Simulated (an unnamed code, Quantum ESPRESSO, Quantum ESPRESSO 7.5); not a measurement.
**1T-SbTeBr, 1 layer: response to a perpendicular field**

Aim: how 1T-SbTeBr, 1 layer screens a field along its normal, and what the field does to its bands.

Method: plane-wave DFT, PBE, PseudoDojo norm-conserving pseudopotentials (geometry and cross-check by the unnamed code with PAW datasets; geometry under PBE), in Quantum ESPRESSO 7.5.

### Step 1. Starting point

The cell holds 3 atoms: 1 Br, 1 Sb and 1 Te. Its edges and angles: a = 4.197 Å, b = 4.197 Å, c = 20.012 Å, α = 90.0°, β = 90.0°, γ = 120.0°. It derives from SbTeBr. Vacuum lies along c.

Structure file:

```cif
data_structure
_symmetry_space_group_name_H-M 'P 1'
_symmetry_Int_Tables_number 1
_cell_length_a 4.1965
_cell_length_b 4.1965
_cell_length_c 20.0120
_cell_angle_alpha 90.000
_cell_angle_beta 90.000
_cell_angle_gamma 120.000
_cell_volume 305.21
loop_
_atom_site_label
_atom_site_type_symbol
_atom_site_fract_x
_atom_site_fract_y
_atom_site_fract_z
_atom_site_occupancy
Br1 Br 0.66667 0.33333 0.42475 1
Sb2 Sb 0.00000 0.00000 0.49524 1
Te3 Te 0.33333 0.66667 0.57525 1
```

This sheet is a model structure: its symmetry is held, and its stability is not tested here.

### Step 2. Relaxation with the unnamed code

The geometry comes first, from a plane-wave PAW code, so that the later runs on this slab share one structure.

input.yaml reads:

```yaml
crystal:
  lattice:
    - [4.1965, 0.0, 0.0]
    - [-2.09825, 3.634275607, 0.0]
    - [0.0, 0.0, 20.0120004021]
  atoms:
    - { symbol: Br, position: [0.6666666667, 0.3333333333, 0.4247451444] }
    - { symbol: Sb, position: [0.0, 0.0, 0.4952413955] }
    - { symbol: Te, position: [0.3333333333, 0.6666666667, 0.5752548556] }
kpoints:
  mp_grid: { grid: [6, 6, 1] }
hamiltonian:
  xc: pbe
scf:
  occupations: { method: fermi_dirac, width: 0.05 }
  convergence: { dr2_threshold: 1.0e-08 }
efield:
  axis: 3
  dipole_correction: true
  ramp_position: 0.97
  ramp_width: 0.04
relax:
  f_tol: 0.01
  cell: { fix: [c, alpha, beta] }
output:
  write_potential: true
  write_density: true
  volumetric_format: npy
```

Run with:

```console
dft run input.yaml --threads 4 --pin off --max-ram 8192MiB --backend cpu --events-out ev --progress --plain --runs-dir out
```

Numbers of over 12 decimals in the logs are rounded to 6 here.

What it wrote:

```text
Warning: relax.cell: scf.convergence.dr2_threshold = 1e-8 eV is looser than the 3e-10 eV advised for a relaxation that steers and ends on the stress (1e-10 eV for each atom of the cell: 3). What an SCF threshold leaves in a stress goes as its square root, and in the free energy as the threshold itself, and one threshold admits the most on a small cell: [figures from the program's tests cut] Set scf.convergence.dr2_threshold to 3e-10 eV or tighter. The threshold is an SCF's pass mark: one that does not reach it within its budget of iterations ends unconverged, or closes short of it on a stop that the run arms, and scf.convergence.dr2_threshold's page says what that costs each kind of run
Engine: dft, aarch64-unknown-linux-gnu
Pseudopotentials: kind: paw
Pseudopotential: Br, paw, valence charge 7, recommended cutoff 420 eV (normal), Br.paw
Pseudopotential: Sb, paw, valence charge 15, recommended cutoff 420 eV (normal), Sb.paw
Pseudopotential: Te, paw, valence charge 16, recommended cutoff 420 eV (normal), Te.paw
Functional definition: PBE
  parameter kappa = 0.804
  parameter beta = 0.066725
  exchange = pbe_x(kappa = kappa, mu = beta*pi^2/3)
  correlation = pbe_c(beta = beta)
Crystal: 3 atoms, lattice volume = 305.208 Å³
Basis set: ecut = 420 eV, 5881 PW (Γ), exchange–correlation on 60×60×270 points (8 copies of the dense FFT grid, shifted against one another)
Bands: 23, of which v1, the nominal top of the filled ones, is band 19 counted from 1 (18 counted from 0)
Symmetry: 6 space group operations
Space group: P3m1 (ITA 156), of the structure as read, at distance tolerance 6.7e-5 Å
k-points: 7 of 36 (time reversal used)
Non-local potential: Br, projectors of the file, l = 0: 2, l = 1: 2, l = 2: 2
Non-local potential: Sb, projectors of the file, l = 0: 2, l = 1: 2, l = 2: 2, l = 3: 2
Non-local potential: Te, projectors of the file, l = 0: 2, l = 1: 2, l = 2: 2, l = 3: 2
PAW form: soft (Blöchl's): semilocal exchange-correlation on the pseudo side does not see the compensation charge
PAW one-centre angular grid: Br, 110 points (default); XC on 64 Gauss nodes
PAW one-centre angular grid: Sb, 590 points (default); XC on 64 Gauss nodes
PAW one-centre angular grid: Te, 590 points (default); XC on 64 Gauss nodes
Initial density: superposition of atomic densities (neutral atoms: chi_scale 0, normalization atom), corrected by the library's trained network
Initial wavefunctions: pseudopotential atomic-orbital guess
Functional: x = pbe(κ = 0.804, μ = 0.219515), c = pbe(β = 0.066725)
SCF iter   1: F=—  HF=-16248.295502 eV  |F-HF|=—  |Δ(HF+E_count)|=         —  Δρ=1.52e-3  dr2=1.01e-1  ethr=1.77e-3  p=0.068 e·Å  D=4.06e-2 V/Å  ΔV_dip=-0.81 eV  dr2_dipole=3.65e-2  V_vac-E_F(+/−)=4.52/5.33 eV  ⟨swp⟩=9.6  Hψ=931  notcnv=0
efield: sawtooth ramp at fractional position 0.9700 (set: `efield.ramp_position`, or a place that a band, a saddle search or an elastic batch's reference lends), width 0.0400; the density the first Hamiltonian is built on has a dipole p = 0.068 e·Å; the dipole correction subtracts the counter field D = 4.06e-2 V/Å, which shifts the + side's vacuum level by -0.81 eV against the − side's; the planar-averaged density in the ramp window peaks in size at 6.0e-6 e/Å³
preconditioner: auto → Resta (q_TF=auto, 1.928 Å⁻¹)  ε∞=2.0  [insulator: Δε(μ)=0.981 eV  Ē_g=9.142 eV  σ=0.050 eV  W_gap=1.00  n_scr=42 (ndim 8)  ℏωp=9.0 eV  f_vac=0.670  D(μ)=0.00/eV (n_scr^D=0)  ε∞_Penn≈2.0  vacuum switching on, ρ_ref=6.1e-3 e/Å³]
SCF iter   2: F=—  HF=-16248.325010 eV  |F-HF|=—  |Δ(HF+E_count)|=   2.95e-2  Δρ=3.53e-3  dr2=3.69e-1  ethr=2.67e-4  p=-0.026 e·Å  D=-1.52e-2 V/Å  ΔV_dip=0.30 eV  dr2_dipole=8.53e-2  V_vac-E_F(+/−)=5.17/4.86 eV  ⟨swp⟩=4.3  Hψ=361  notcnv=0  recentre
SCF iter   3: F=—  HF=-16248.283754 eV  |F-HF|=—  |Δ(HF+E_count)|=   4.13e-2  Δρ=6.67e-4  dr2=5.34e-3  ethr=2.67e-4  p=0.034 e·Å  D=2.00e-2 V/Å  ΔV_dip=-0.40 eV  dr2_dipole=2.11e-3  V_vac-E_F(+/−)=4.78/5.18 eV  ⟨swp⟩=3.9  Hψ=312  notcnv=0
SCF iter   4: F=—  HF=-16248.283796 eV  |F-HF|=—  |Δ(HF+E_count)|=   4.19e-5  Δρ=2.54e-4  dr2=7.35e-4  ethr=1.40e-5  p=0.015 e·Å  D=8.90e-3 V/Å  ΔV_dip=-0.18 eV  dr2_dipole=8.34e-5  V_vac-E_F(+/−)=4.93/5.10 eV  ⟨swp⟩=2.6  Hψ=270  notcnv=0
SCF iter   5: F=—  HF=-16248.283801 eV  |F-HF|=—  |Δ(HF+E_count)|=   5.75e-6  Δρ=1.31e-4  dr2=1.20e-4  ethr=1.93e-6  p=0.012 e·Å  D=7.27e-3 V/Å  ΔV_dip=-0.15 eV  dr2_dipole=1.12e-5  V_vac-E_F(+/−)=4.96/5.11 eV  ⟨swp⟩=2.3  Hψ=214  notcnv=0
SCF iter   6: F=—  HF=-16248.283831 eV  |F-HF|=—  |Δ(HF+E_count)|=   2.94e-5  Δρ=3.45e-5  dr2=7.38e-6  ethr=3.15e-7  p=0.010 e·Å  D=6.12e-3 V/Å  ΔV_dip=-0.12 eV  dr2_dipole=6.88e-7  V_vac-E_F(+/−)=4.99/5.11 eV  ⟨swp⟩=2.1  Hψ=311  notcnv=0
SCF iter   7: F=—  HF=-16248.283746 eV  |F-HF|=—  |Δ(HF+E_count)|=   8.45e-5  Δρ=1.49e-5  dr2=1.69e-6  ethr=1.94e-8  p=0.010 e·Å  D=6.00e-3 V/Å  ΔV_dip=-0.12 eV  dr2_dipole=1.20e-7  V_vac-E_F(+/−)=4.99/5.11 eV  ⟨swp⟩=2.1  Hψ=219  notcnv=0
SCF iter   8: F=—  HF=-16248.283746 eV  |F-HF|=—  |Δ(HF+E_count)|=   2.15e-9  Δρ=2.90e-6  dr2=6.48e-8  ethr=4.44e-9  p=0.010 e·Å  D=6.03e-3 V/Å  ΔV_dip=-0.12 eV  dr2_dipole=1.15e-9  V_vac-E_F(+/−)=4.99/5.11 eV  ⟨swp⟩=2.4  Hψ=249  notcnv=0
SCF iter   9: F=—  HF=-16248.283746 eV  |F-HF|=—  |Δ(HF+E_count)|=   9.87e-9  Δρ=1.21e-6  dr2=1.65e-8  ethr=2.63e-11  p=0.010 e·Å  D=6.03e-3 V/Å  ΔV_dip=-0.12 eV  dr2_dipole=1.04e-9  V_vac-E_F(+/−)=4.99/5.11 eV  ⟨swp⟩=10.0  Hψ=1115  notcnv=0
SCF iter  10: F=-16248.283746 eV  HF=-16248.283746 eV  |F-HF|=1.84e-10  |Δ(HF+E_count)|=   2.36e-9  Δρ=1.97e-7  dr2=4.37e-10  ethr=2.63e-11  p=0.010 e·Å  D=6.04e-3 V/Å  ΔV_dip=-0.12 eV  dr2_dipole=7.52e-11  V_vac-E_F(+/−)=4.99/5.11 eV  ⟨swp⟩=9.0  Hψ=1004  notcnv=0
SCF 1 converged in 10 iterations: F = -16248.283746 eV  dr2 = 4.37e-10
  greatest PAW one-centre occupation: 0.998 electrons in one spin orbital (limit 2), on the Te atom at site 2 (counted from 0), in its partial waves of l = 2
relax step   1: F+E_penalty+E_count = -16248.28374631 eV  Δ(F+E_penalty+E_count) = +0.000e0 eV  max|allowed force component| = 1.833e0 eV/Å  Δτ_max = 0.0000 Å  P = +2.327 GPa  Ω = 305.208 Å³  fix = [c, alpha, beta]  reactions: c +2.411 GPa  (10 SCF iters, accepted)
Crystal: 3 atoms, lattice volume = 310.722 Å³
Basis set: ecut = 420 eV, 6061 PW (Γ), exchange–correlation on 60×60×270 points (8 copies of the dense FFT grid, shifted against one another)
Initial density: handed on by an earlier stage of this run
Initial wavefunctions: those handed on with the density
[...]
SCF iter   8: F=-16248.725643 eV  HF=-16248.725643 eV  |F-HF|=1.96e-9  |Δ(HF+E_count)|=   3.56e-8  Δρ=8.81e-7  dr2=3.01e-9  ethr=2.63e-11  p=0.076 e·Å  D=4.40e-2 V/Å  ΔV_dip=-0.88 eV  dr2_dipole=3.48e-11  V_vac-E_F(+/−)=4.71/5.59 eV  ⟨swp⟩=9.7  Hψ=1068  notcnv=0
SCF 3 converged in 8 iterations: F = -16248.725643 eV  dr2 = 3.01e-9
relax step   3: F+E_penalty+E_count = -16248.72564276 eV  Δ(F+E_penalty+E_count) = -3.942e-2 eV  max|allowed force component| = 8.787e-2 eV/Å  Δτ_max = 0.0810 Å  P = +0.081 GPa  Ω = 311.653 Å³  energy of the carried Pulay correction = -3.036e-4 eV  fix = [c, alpha, beta]  reactions: c +0.095 GPa  (8 SCF iters, accepted)
[...]
relax step   4: F+E_penalty+E_count = -16248.72667388 eV  Δ(F+E_penalty+E_count) = -1.031e-3 eV  max|allowed force component| = 4.784e-3 eV/Å  Δτ_max = 0.0139 Å  P = +0.008 GPa  Ω = 311.978 Å³  energy of the carried Pulay correction = -3.187e-4 eV  fix = [c, alpha, beta]  reactions: c +0.007 GPa  (7 SCF iters, accepted)
Initial wavefunctions: pseudopotential atomic-orbital guess (no wavefunctions were taken with the density)
iter 1 solved again at ethr=3.23e-6 eV; its pass at ethr=3.10e-3 eV (dr2=1.23e-3 eV) is discarded
SCF iter   1: F=—  HF=-16248.725416 eV  |F-HF|=—  |Δ(HF+E_count)|=         —  Δρ=7.92e-5  dr2=4.88e-7  ethr=3.23e-6  p=0.080 e·Å  D=4.65e-2 V/Å  ΔV_dip=-0.93 eV  dr2_dipole=6.90e-10  V_vac-E_F(+/−)=4.69/5.62 eV  ⟨swp⟩=3.0  Hψ=1316  notcnv=0
efield: sawtooth ramp at fractional position 0.9700 (set: `efield.ramp_position`, or a place that a band, a saddle search or an elastic batch's reference lends), width 0.0400; the density the first Hamiltonian is built on has a dipole p = 0.080 e·Å; the dipole correction subtracts the counter field D = 4.65e-2 V/Å, which shifts the + side's vacuum level by -0.93 eV against the − side's; the planar-averaged density in the ramp window peaks in size at 1.9e-6 e/Å³
eigensolver tolerance schedule: the retry pair's looser diagonalisation over-reported the residual by 2509.97 of it (diagonalisation noise at an unbounded share of the residual, at the tolerance the schedule requests for it); recorded, not acted on — ethr = c·dr2/N_el stays at c = 1.0e-1
preconditioner: auto → Resta (q_TF=auto, 1.921 Å⁻¹)  ε∞=2.1  [insulator: Δε(μ)=1.357 eV  Ē_g=8.435 eV  σ=0.050 eV  W_gap=1.00  n_scr=42 (ndim 8)  ℏωp=8.9 eV  f_vac=0.649  D(μ)=0.00/eV (n_scr^D=0)  ε∞_Penn≈2.1  vacuum switching on, ρ_ref=5.2e-3 e/Å³]
SCF iter   2: F=—  HF=-16248.726412 eV  |F-HF|=—  |Δ(HF+E_count)|=   9.96e-4  Δρ=3.96e-5  dr2=1.23e-7  ethr=1.28e-9  p=0.080 e·Å  D=4.65e-2 V/Å  ΔV_dip=-0.93 eV  dr2_dipole=3.60e-10  V_vac-E_F(+/−)=4.69/5.62 eV  ⟨swp⟩=3.6  Hψ=411  notcnv=0
SCF iter   3: F=—  HF=-16248.726926 eV  |F-HF|=—  |Δ(HF+E_count)|=   5.13e-4  Δρ=7.29e-6  dr2=8.63e-8  ethr=3.24e-10  p=0.080 e·Å  D=4.65e-2 V/Å  ΔV_dip=-0.93 eV  dr2_dipole=2.22e-8  V_vac-E_F(+/−)=4.69/5.62 eV  ⟨swp⟩=3.0  Hψ=261  notcnv=0
SCF iter   4: F=—  HF=-16248.726956 eV  |F-HF|=—  |Δ(HF+E_count)|=   3.08e-5  Δρ=3.23e-6  dr2=1.25e-7  ethr=2.27e-10  p=0.080 e·Å  D=4.65e-2 V/Å  ΔV_dip=-0.93 eV  dr2_dipole=3.39e-8  V_vac-E_F(+/−)=4.69/5.62 eV  ⟨swp⟩=2.3  Hψ=206  notcnv=0
SCF iter   5: F=—  HF=-16248.726962 eV  |F-HF|=—  |Δ(HF+E_count)|=   5.88e-6  Δρ=1.46e-6  dr2=1.84e-8  ethr=2.27e-10  p=0.080 e·Å  D=4.65e-2 V/Å  ΔV_dip=-0.93 eV  dr2_dipole=4.74e-9  V_vac-E_F(+/−)=4.69/5.62 eV  ⟨swp⟩=1.6  Hψ=176  notcnv=0
SCF iter   6: F=-16248.726965 eV  HF=-16248.726965 eV  |F-HF|=3.96e-7  |Δ(HF+E_count)|=   2.63e-6  Δρ=3.95e-7  dr2=1.49e-9  ethr=2.63e-11  p=0.080 e·Å  D=4.65e-2 V/Å  ΔV_dip=-0.93 eV  dr2_dipole=3.63e-10  V_vac-E_F(+/−)=4.69/5.62 eV  ⟨swp⟩=13.3  Hψ=1161  notcnv=0
SCF 5 converged in 6 iterations: F = -16248.726965 eV  dr2 = 1.49e-9
relax step   5: F+E_penalty+E_count = -16248.72696519 eV  Δ(F+E_penalty+E_count) = -2.913e-4 eV  max|allowed force component| = 4.733e-3 eV/Å  Δτ_max = 0.0000 Å  P = +0.007 GPa  Ω = 311.978 Å³  fix = [c, alpha, beta]  reactions: c +0.006 GPa  stress off target by 7.04e-3 GPa on what of the cell is left free  SCF on the basis re-selected at this cell (its energy is not comparable with the rows above)  (6 SCF iters)
basis re-selected at this cell: Δ(F+E_penalty+E_count) = -2.913e-4 eV, ΔP = -0.001 GPa vs the last step (what re-selecting the basis moved, of the pressure what is left beyond the Pulay correction that the steps carried, after the strain that the cell walked since its last selection, with what the two solves' SCF thresholds leave and, on support functions, any second-order correction that the steps lacked; it is no m [...]
WARN: The output density's exchange-correlation potential varies sharply where the density is thin. Do not read a vacuum level from v_tot or v_xc, or from such a field of the output density. On a cell that repeats whose density bears no net charge and no dipole along the vacuum's axis use v_es (v_loc + v_h of the components); under efield.dipole_correction with no amplitude use v_es + v_field, which holds any externa [...]
SCF converged after 6 iterations
Free energy (F): -16248.726965 eV
Harris-Foulkes:  -16248.726965 eV  (|F-HF|=3.96e-7)
Internal energy: -16248.726965 eV  (E = F + TS)
E sigma→0 (E₀):  -16248.726965 eV
Entropy (-TS):   -0.000000 eV (-0.000 meV/atom)
Fermi energy:    -1.368854 eV
Dipole field:    D = 0.046501 V/Å  (p = 0.080173 e·Å, saw-weighted, corrected)
Work function:   Φ+ = 4.6934 eV   Φ− = 5.6240 eV
Levels:          The Fermi level and band energies are counted from a zero that moves with the ramp; work functions are not
--- Per-component energies (eV) ---
  E_band       = -816.257123
  E_kinetic    = 517.651220
  E_local      = -19407.976387  (includes V_loc(G=0)·N_el)
  E_nonlocal   = 120.585477
  E_hartree    = 9569.133180
  E_xc         = -525.662631
  E_vxc        = -301.661579  (∫ρ·V_xc dr)
  E_paw        = -11482.206187  (= ΣΔE_a)
  E_vpaw       = -882.090659  (= ΣTr[D̂ρ^β])
  E_aug_tail   = -0.000192  (compensation charges beyond the density's cutoff)
  E_efield     = 0.001864  (sawtooth field / dipole correction)
  E_vefield    = -1.031511  (∫n·V_field dr)
  E_ewald      = 4959.746692
  E_smearing   = -0.000000  (= −TS)
  E_closure    = 0.000000  (closes the sum)
  Σ components = -16248.726965   (vs F -16248.726965, Δ=0.00e0)
--- Forces (eV/Å), atoms counted from 1 ---
  atom   1  Br     0.00000000    -0.00000000    -0.00473277
  atom   2  Sb     0.00000000     0.00000000     0.00316613
  atom   3  Te     0.00000000     0.00000000     0.00156807
  max |Σ_I F_I| component: 1.44e-6 eV/Å
--- Stress (GPa, compression-positive) ---
        0.007045       0.000000       0.000000
        0.000000       0.007045       0.000000
        0.000000       0.000000       0.005677
  P = ⅓ Tr σ = 0.0066 GPa (0.066 kbar)
--- Band table (eV; the first three rows and the last of 7) ---
  k-point 0: bands = [... 15 lower, -3.8059, -2.6821, -2.6821, -2.5055, -0.7429, 0.1275, 0.1275, 2.8520]
  k-point 1: bands = [... 15 lower, -4.1024, -3.4692, -2.8253, -2.1003, -0.2464, 0.5050, 0.6623, 3.1376]
  k-point 2: bands = [... 15 lower, -4.5769, -3.4620, -3.0640, -2.6379, 0.0536, 0.9746, 1.2927, 3.2062]
  k-point 6: bands = [... 15 lower, -5.4353, -3.6704, -3.3350, -2.4435, 0.6007, 1.4360, 1.5626, 4.8439]
--- Relaxed structure (4 steps of the walk, 4 accepted, 1 SCFs on fresh bases) ---
  F+E_penalty+E_count = -16248.72696519 eV   max|allowed force component| = 4.733e-3 eV/Å   (the final SCF, on the basis selected at the relaxed cell)
  cell:  # Å, volume = 311.9776 Å³
    - [4.242786, 3.425840880190013e-18, 0]
    - [-2.121393, 3.674360, 0]
    - [0, 0, 20.0120004021]
  atoms:
    - { symbol: Br, position: [0.666667, 0.333333, 0.410208] }
    - { symbol: Sb, position: [0, 0, 0.499535] }
    - { symbol: Te, position: [0.333333, 0.666667, 0.585499] }
```

The job ended after 7.5 s (4 threads of Arm Neoverse V1, shared host; peak memory 0.58 GiB).

Relaxation path:

| step | energy less that of the first step (eV) | largest force component (eV/Å) | pressure (GPa) | volume (Å³) |
| --- | --- | --- | --- | --- |
| 1 | 0.0000 | 1.8334 | 2.33 | 305.21 |
| 2 | -0.4025 | 0.5571 | 0.55 | 310.72 |
| 3 | -0.4419 | 0.0879 | 0.08 | 311.65 |
| 4 | -0.4429 | 0.0048 | 0.01 | 311.98 |
| 5* | -0.4432 | 0.0047 | 0.01 | 311.98 |

Relaxation steps marked * repeat the geometry before them on a plane-wave basis chosen anew for their cell, so energy and pressure can jump there.

Forces are held to the 6 operations that the run works with; a distortion that breaks them can't arise in this run.

| cell as run | before | after | change |
| --- | --- | --- | --- |
| a (Å) | 4.197 | 4.243 | +1.1 % |
| b (Å) | 4.197 | 4.243 | +1.1 % |

The atoms that moved most (Å, along periodic axes as changes of fractional coordinates times the final cell, across vacuum about the mean position):

| atom | dx | dy | dz | length |
| --- | --- | --- | --- | --- |
| Br1 | 0.000 | 0.000 | -0.291 | 0.291 |
| Te3 | 0.000 | 0.000 | 0.205 | 0.205 |
| Sb2 | 0.000 | 0.000 | 0.086 | 0.086 |

The relaxed structure:

```cif
data_structure
_symmetry_space_group_name_H-M 'P 1'
_symmetry_Int_Tables_number 1
_cell_length_a 4.2428
_cell_length_b 4.2428
_cell_length_c 20.0120
_cell_angle_alpha 90.000
_cell_angle_beta 90.000
_cell_angle_gamma 120.000
_cell_volume 311.98
loop_
_atom_site_label
_atom_site_type_symbol
_atom_site_fract_x
_atom_site_fract_y
_atom_site_fract_z
_atom_site_occupancy
Br1 Br 0.66667 0.33333 0.41021 1
Sb2 Sb 0.00000 0.00000 0.49953 1
Te3 Te 0.33333 0.66667 0.58550 1
```

Numbers from this step:

| Property | Result |
| --- | --- |
| free energy | -16248.7270 eV |
| Fermi energy | -1.369 eV |
| gap by band count | 1.357 eV |
| symmetry operations | 6 |
| dipole along the normal | 0.08017 e·Å |
| vacuum level at the upper face over a Fermi level inside the gap | 4.693 eV |
| vacuum level at the lower face over a Fermi level inside the gap | 5.624 eV |

(Part 1 of 6 ends here.)

[Logs are printed without paths, hosts, clocks, repeated set-up lines and the standing remarks that a program may print on its own settings, such as how far it seeks lower states.]

[Hosts, paths, dates, database ids (printed as entryN), source tags and the programs' standing remarks are cut or masked in the printed files.]

[Maps of the electrostatic potential energy from the unnamed code leave out the sawtooth potential of an applied field or a dipole correction, so their vacuum need not be flat; planar profiles and work functions include it.]
